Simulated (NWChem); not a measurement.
|  | SMILES | formula | geometry optimised at |
|---|---|---|---|
| A | [SH][AlH2] | AlH3S | PBE0/def2-SVP |
| B | Cl/C=C\[SiH3] | C2H5ClSi | PBE0/def2-SVP |
| C | [NH2][Al]([Cl])[Cl] | AlNH2Cl2 | PBE0/def2-SVP |
| D | F[SiH2][C@H](F)[SiH3] | CH6F2Si2 | PBE0/def2-SVP |

### Question
Rank by dipole moment, lowest first, as NWChem gives it at BHandHLYP/def2-SVP. Flexible species stand in one conformer each, which need not be the lowest.

### Answer
A (1.14 D), B (1.40 D), D (2.20 D), C (2.56 D)
